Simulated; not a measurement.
Input (B2PLYP/def2-TZVPD):

Input for the program:
```yaml
crystal:
  periodic: [false, false, false]
  atoms:
    - {symbol: Al, position_ang: [0.00000000, 0.00000000, 0.00000000]}
    - {symbol: Cl, position_ang: [0.00000000, 0.00000000, 2.00327036]}
    - {symbol: Cl, position_ang: [-0.00000000, -0.00000000, -2.00327036]}
basis:
  gaussian:
    orbitals: def2-TZVPD
hamiltonian:
  xc: {name: B2PLYP}
total_charge: 1
magnetization: {spin_polarized: false}
correlation: {electrons: outside_noble_gas}
```

Output:

```
Functional definition: B2PLYP
integrals: 0.12 GiB planned
816 factors; integrals over basis functions are off by at most 1.2e-3 eV
mean field: 0.49 GiB planned
mean field evaluation 1: about -31621.1547 eV, gradient 3.4e1 eV
mean field evaluation 2: about -31621.3377 eV, gradient 3.4e1 eV
mean field evaluation 4: about -31624.1785 eV, gradient 2.8e0 eV
mean field evaluation 8: about -31624.2085 eV, gradient 9.5e-2 eV
mean field evaluation 16: about -31624.2086 eV, gradient 1.6e-5 eV
mean field -31624.20858091 eV, -1162.1682296901 hartree, gradient 1.4e-6 eV, S^2 0.000000; 0 other end points of the search recorded, 0 dependent functions left out
15 core orbitals not correlated
reference -31624.20873821 eV, -1162.1682354706 hartree; 8, 8 occupied and 112, 112 virtual orbitals, 816 factors
second order -13.85693972 eV of doubles, -0.00000000 eV of singles
Total energy: -31627.95011193 eV, -1162.3057284190 hartree
```

It need not be the lowest isomer of its formula.
